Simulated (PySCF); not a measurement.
Gas-phase reaction: 2 CH3CF3 + C4H8 (cyclic) = 2 CH2CF2 + 2 C2H5F

Energies from PySCF, thermal terms from the rigid-rotor harmonic-oscillator model, ideal gas at 1 bar. † marks an energy on the PBE0/def2-TZVP geometry and frequencies; other levels use their own. MP2 freezes the core. 6-31G* has spherical d functions here. All species are closed-shell singlets. B3LYP is the form with VWN-RPA correlation. MP2 isn't extrapolated to the basis-set limit.

MP2/def2-SVP† gives ΔH°(298 K) = 289 kJ.

Task: What do PBE/def2-TZVP†, B3LYP/6-31G*, PBE0/def2-TZVP give?

Result: PBE/def2-TZVP†: 206 kJ; B3LYP/6-31G*: 237 kJ; PBE0/def2-TZVP: 239 kJ. For scale, ΔH°(298 K) is 289 kJ at this level, 239 kJ at ωB97M-V/def2-TZVP†, and runs from 143 to 289 kJ over the 19 levels computed.
